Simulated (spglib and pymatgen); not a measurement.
```yaml
crystal:
  lattice:
    - [8.68733, 0.00000, 0.00000]
    - [0.00000, 2.68754, 4.57179]
    - [0.00000, -2.68754, 4.57179]
  atoms:
    - { symbol: Ho, position: [0.30437, 0.33389, 0.33389] }
    - { symbol: Ho, position: [0.69563, 0.33389, 0.33389] }
    - { symbol: Ho, position: [0.17602, 0.66836, 0.66836] }
    - { symbol: Ho, position: [0.82398, 0.66836, 0.66836] }
    - { symbol: Al, position: [0.23453, 0.99493, 0.99493] }
    - { symbol: Al, position: [0.76547, 0.99493, 0.99493] }
    - { symbol: Al, position: [0.50000, 0.83378, 0.33996] }
    - { symbol: Al, position: [0.50000, 0.33996, 0.83378] }
    - { symbol: Fe, position: [0.50000, 0.83280, 0.83280] }
    - { symbol: Fe, position: [0.00000, 0.18086, 0.64296] }
    - { symbol: Fe, position: [0.00000, 0.64296, 0.18086] }
    - { symbol: Fe, position: [0.00000, 0.17372, 0.17372] }
```

Task: Give the reciprocal lattice vectors (with 2π) and the volume of the Brillouin zone.

Result: rows in 1/Å:
```
 0.7233   0.0000   0.0000
 0.0000   1.1689   0.6872
 0.0000  -1.1689   0.6872
```

Zone volume 1.162 Å⁻³.

Task: How many irreducible k-points remain of a Γ-centred 3×5×5 mesh, with time reversal?

Result: 18 of 75.

Structure: Materials Project mp-1224022, relaxed with DFT. (spglib and pymatgen; tolerance 0.01 Å.)
